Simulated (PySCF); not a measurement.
Gas-phase reaction: GaH₃ + 3 I₂ ⇌ GaI₃ + 3 HI

Computed with PySCF and rigid-rotor harmonic-oscillator thermochemistry at 1 bar. † marks an energy on the PBE0/def2-TZVP geometry and frequencies; other levels use their own. MP2 freezes the core. All species are closed-shell singlets. I: scalar-relativistic def2 core potential, no spin-orbit coupling. Ga: all electrons, no relativistic terms. GaH₃: computed as isolated molecules; such fragments, hydroxides, amides, oligomers or adducts are transient or little studied in the gas. MP2 isn't extrapolated to the basis-set limit.

M06-2X/def2-TZVP† gives ΔH°(298 K) = -417 kJ.

What do MP2/def2-TZVPP†, ωB97X-V/def2-TZVP†, PBE/def2-SVP give?

MP2/def2-TZVPP†: -463 kJ; ωB97X-V/def2-TZVP†: -395 kJ; PBE/def2-SVP: -400 kJ. For scale, ΔH°(298 K) is -417 kJ at this level, -394 kJ at ωB97M-V/def2-TZVP†, and runs from -478 to -351 kJ over the 18 levels computed.
